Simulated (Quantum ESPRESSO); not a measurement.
RbAsF6: field gradients at the nuclei

```
CELL_PARAMETERS angstrom
      3.71746     2.14628     2.47588
     -3.71746     2.14628     2.47588
      0.00000    -4.29255     2.47588
ATOMIC_POSITIONS crystal
  Rb 0.50000 0.50000 0.50000
  As 0.00000 0.00000 0.00000
  F  0.07742 0.71201 0.79961
  F  0.92258 0.28799 0.20039
  F  0.79961 0.07742 0.71201
  F  0.20039 0.92258 0.28799
  F  0.71201 0.79961 0.07742
  F  0.28799 0.20039 0.92258
```
The cell comes from the Materials Project (a computed structure). It is RbAsF6 in R-3; whether this form has been observed was not checked. Stability against distortions was not tested. Forces on the atoms reach 0.40 eV/Å at this level.

Convention: |Vzz| is the largest principal value, η_Q = (Vxx − Vyy)/Vzz, |C_Q| = |eQVzz/h|. Cores are frozen. Against all-electron runs on small test molecules, this scheme's |Vzz| missed by −8 % on As, −6 to +4 % (−29 % in KF) on F. Rb had no test against all-electron runs.

Quadrupole moments taken as inputs (sizes, barn, from the tables of PySCF and pymatgen): ⁸⁵Rb 0.276, ⁷⁵As 0.314.

What do the calculations give at each independent site (field gradients by PBE PAW (JTH datasets; density from pw.x of a modified build of Quantum ESPRESSO, gradients reconstructed from it by a script), 22.5 Ha, k-mesh 5×5×5 through Γ)?


```csv
site,site symmetry,Vzz (a.u.),η_Q,∣C_Q∣ (MHz)
Rb (atom 1),-3,0.105,0.00,6.83 (⁸⁵Rb)
As (atom 2),-3,-0.038,0.00,2.80 (⁷⁵As)
"F (atoms 3, 4, 5, 6, 7, 8)",1,2.042,0.07,–
```
